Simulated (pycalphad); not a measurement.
An equivalent pycalphad script:

```python
from pycalphad import Database, equilibrium, calculate, variables as v
import numpy as np
db = Database('COST507.tdb')
comps = ['SN', 'ZN', 'VA']
phases = ['BCT_A5', 'HCP_ZN', 'LIQUID']
eq = equilibrium(db, comps, phases, {v.X('ZN'): 0.288, v.T: np.arange(650, 299, -10), v.P: 101325, v.N: 1}, output=['HM', 'SM'])
```

Computed with pycalphad from the COST 507 light-alloy database (1999), at 1 atm. These are 1990s assessments: newer ones move some temperatures and phases. Phase fractions are per mole of atoms.

Results at three of the temperatures:

```
T = 520.00 K, P = 101325 Pa, N = 1 mol of atoms
G = -27837 J/mol, H = 14720 J/mol, S = 81.84 J/(mol K)  (SER reference)
chemical potentials (J/mol): Sn -29631, Zn -23402
phase             fraction      x(Sn)      x(Zn)
LIQUID              0.9227     0.7716     0.2284
HCP_ZN              0.0773   0.000899     0.9991
```

```
T = 370.00 K, P = 101325 Pa, N = 1 mol of atoms
G = -18141 J/mol, H = 1964 J/mol, S = 54.34 J/(mol K)  (SER reference)
chemical potentials (J/mol): Sn -19165, Zn -15609
phase             fraction      x(Sn)      x(Zn)
BCT_A5              0.7141     0.9970     0.0030
HCP_ZN              0.2859   3.46e-05     1.0000
```

```
T = 360.00 K, P = 101325 Pa, N = 1 mol of atoms
G = -17602 J/mol, H = 1687 J/mol, S = 53.58 J/(mol K)  (SER reference)
chemical potentials (J/mol): Sn -18597, Zn -15141
phase             fraction      x(Sn)      x(Zn)
BCT_A5              0.7139     0.9973     0.0027
HCP_ZN              0.2861   2.47e-05     1.0000
```

Changes of the phase set, refined by bisection:

```tsv
T (°C)	phases above	phases below
271.1	liquid	hcp (Zn) + liquid
198.5	hcp (Zn) + liquid	bct (Sn) + hcp (Zn)
```

HCP_ZN is hcp (Zn); BCT_A5 is bct (Sn).
